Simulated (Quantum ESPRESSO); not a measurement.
Input and output of a self-consistent single point for BP (R3m, 2 atoms in the cell) (Quantum ESPRESSO).

Computed with PBE, PSlibrary ultrasoft (PBE) pseudopotentials (plane waves; Quantum ESPRESSO).

The change in words: lattice scaled by 0.98; ecutwfc: 40 Ry → 75 Ry; ecutrho: 320 Ry → 525 Ry; pseudopotentials: {B: b_pbe_v1.4.uspp.F.UPF, P: P.pbe-n-rrkjus_psl.1.0.0.UPF} → {B: B.pbe-n-rrkjus_psl.1.0.0.UPF, P: P.pbe-n-rrkjus_psl.1.0.0.UPF}. Reference geometry:
```
BP
1.0
    1.61316    -0.93136     2.63428
    0.00000     1.86271     2.63428
   -1.61316    -0.93136     2.63428
B P
1 1
Direct
  0.00633   0.00633   0.00633
  0.25000   0.25000   0.25000
```

Reference input (self-consistent single point, DFT, PBE, plane waves, SSSP 1.1.2 efficiency (PBE) pseudopotentials): ecutwfc = 40 Ry; ecutrho = 320 Ry; occupations = smearing; smearing = fermi-dirac; degauss = 0.0036749 Ry; potentials = {B: b_pbe_v1.4.uspp.F.UPF, P: P.pbe-n-rrkjus_psl.1.0.0.UPF}; K_POINTS = automatic 5 5 5 0 0 0; conv_thr = 1e-10 Ry; mixing_beta = 0.4. This run's input differs from it in these lines:

```diff
@@ -11,3 +11,3 @@
    ibrav = 5
-   A = 3.2263161105
+   A = 3.1617897883
    cosAB = 0.500000000000
@@ -15,4 +15,4 @@
    ntyp = 2
-   ecutwfc = 40
-   ecutrho = 320
+   ecutwfc = 75
+   ecutrho = 525
    occupations = 'smearing'
@@ -26,3 +26,3 @@
 ATOMIC_SPECIES
-B     10.8100  b_pbe_v1.4.uspp.F.UPF
+B     10.8100  B.pbe-n-rrkjus_psl.1.0.0.UPF
 P     30.9738  P.pbe-n-rrkjus_psl.1.0.0.UPF
```

Output, abridged:

```
     Self-consistent Calculation

     iteration #  1     ecut=    75.00 Ry     beta= 0.40

---- Real-time Memory Report at c_bands before calling an iterative solver
           145 MiB given to the printing process from OS
            30 MiB allocation reported by mallinfo(arena+hblkhd)
------------------

     total energy              =     -20.39772399 Ry
     estimated scf accuracy    <       0.18276647 Ry

     iteration #  2     ecut=    75.00 Ry     beta= 0.40

---- Real-time Memory Report at c_bands before calling an iterative solver
           170 MiB given to the printing process from OS
   [... lines left out ...]

---- Real-time Memory Report at c_bands before calling an iterative solver
           172 MiB given to the printing process from OS
            60 MiB allocation reported by mallinfo(arena+hblkhd)
------------------

     total energy              =     -20.41239649 Ry
     estimated scf accuracy    <          2.6E-10 Ry

     iteration #  9     ecut=    75.00 Ry     beta= 0.40

---- Real-time Memory Report at c_bands before calling an iterative solver
           173 MiB given to the printing process from OS
            60 MiB allocation reported by mallinfo(arena+hblkhd)
------------------
     End of self-consistent calculation

     the Fermi energy is    10.5266 ev

!    total energy              =     -20.41239649 Ry
     estimated scf accuracy    <          8.4E-11 Ry
     smearing contrib. (-TS)   =      -0.00000040 Ry
     internal energy E=F+TS    =     -20.41239609 Ry

     convergence has been achieved in   9 iterations

     Forces acting on atoms (cartesian axes, Ry/au):

     atom    1 type  1   force =     0.00000000    0.00000000   -0.04400594
     atom    2 type  2   force =     0.00000000    0.00000000    0.04400594

     Total force =     0.062234     Total SCF correction =     0.000001

          total   stress  (Ry/bohr**3)                   (kbar)     P=      102.18
   0.00055344   0.00000000   0.00000000           81.41        0.00        0.00
   0.00000000   0.00055344   0.00000000            0.00       81.41        0.00
   0.00000000   0.00000000   0.00097694            0.00        0.00      143.71

   JOB DONE.
```

The run converged in 9 iterations. Against the reference run the pressure goes from -0.89 to 10.22 GPa, the largest force goes from 1.019 to 1.131 eV/Å and the gap on the mesh goes from 1.020 to 0.925 eV.

The starting cell has typed, rounded lattice constants, without a prior relaxation at this level. Its lattice was rescaled by up to half a per cent. One atom was moved a little off its site on purpose. For this run, on top of that: lattice scaled by 0.98. Forces in this geometry exceed 1 eV/Å.
